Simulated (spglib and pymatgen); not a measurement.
Space group Cmcm (No. 63); a = 3.203 Å, b = 15.712 Å, c = 5.019 Å, α = β = γ = 90.00°

```json
[
 {"atom": "Mg", "site": "4c", "symmetry": "m2m", "x": "0.0000", "y": "0.1101", "z": "0.7500"},
 {"atom": "Cd", "site": "4c", "symmetry": "m2m", "x": "0.0000", "y": "0.5547", "z": "0.2500"},
 {"atom": "Cd", "site": "4c", "symmetry": "m2m", "x": "0.0000", "y": "0.2220", "z": "0.2500"}
]
```

In the conventional cell, repeated periodically, the Mg atom at (0.0000, 0.1101, 0.7500) of the first cell is removed; no atom relaxes.

Q: Give the symmetry of the changed crystal and its independent sites.

A: Orthorhombic, point group mm2 (order 4, from 8), Pearson symbol oP11. Sites in one of the equivalent settings:

Space group Pmm2 (No. 25); a = 3.203 Å, b = 5.019 Å, c = 15.712 Å, α = 90.00°, β = 90.00°, γ = 90.00°

```tsv
atom	site	symmetry	x	y	z
Mg	1b	mm2	0.0000	0.5000	0.1101
Mg	1c	mm2	0.5000	0.0000	0.3899
Cd	1b	mm2	0.0000	0.5000	0.4453
Cd	1c	mm2	0.5000	0.0000	0.0547
Cd	1d	mm2	0.5000	0.5000	0.2780
Cd	1a	mm2	0.0000	0.0000	0.2220
Mg	1d	mm2	0.5000	0.5000	0.6101
Cd	1d	mm2	0.5000	0.5000	0.9453
Cd	1a	mm2	0.0000	0.0000	0.5547
Cd	1b	mm2	0.0000	0.5000	0.7780
Cd	1c	mm2	0.5000	0.0000	0.7220
```

The structure is the DFT-relaxed one (GGA, GGA+U or r2SCAN) of Materials Project entry mp-1094763. (spglib and pymatgen; tolerance 0.01 Å.)
